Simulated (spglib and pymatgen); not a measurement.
Simulated powder pattern, Fe Kα, λ = 1.93735 Å (kinematic, ideal powder, no thermal factors, no anomalous dispersion; the 14 strongest lines at most, above 1 %, up to 2θ = 90°):

```tsv
2θ (°)	I/Imax (%)
16.56	13
33.49	14
33.74	100
37.26	69
39.35	21
40.05	11
40.29	32
44.03	16
55.69	14
57.59	23
61.20	18
69.08	14
71.26	12
72.23	11
```

Problem. Which structure gives this pattern?
(A) VBiPbO5, P-1 (No. 2), a = 5.7077 Å, b = 7.1726 Å, c = 7.2143 Å, α = 106.86°, β = 112.15°, γ = 97.24°
(B) BiPbBrO2, I4mm (No. 107), a = b = 4.0099 Å, c = 13.1932 Å, α = β = γ = 90.00°
(C) BiPPbO5, P-1 (No. 2), a = 5.9139 Å, b = 7.1014 Å, c = 7.1062 Å, α = 107.15°, β = 109.09°, γ = 101.52°
(D) BiAsPbO5, C2/m (No. 12), a = 13.4008 Å, b = 5.6247 Å, c = 7.2426 Å, α = γ = 90.00°, β = 111.79°

Solution. D, BiAsPbO5, C2/m (No. 12), a = 13.4008 Å, b = 5.6247 Å, c = 7.2426 Å, α = γ = 90.00°, β = 111.79°

Other candidates: VBiPbO5, DFT-relaxed, Materials Project mp-23642; BiPPbO5, DFT-relaxed, Materials Project mp-556878; BiPbBrO2, DFT-relaxed, Materials Project mp-1227444.

Coordinates from mp-554493 of the Materials Project (computed, not measured). Analysis: spglib and pymatgen, 0.01 Å.
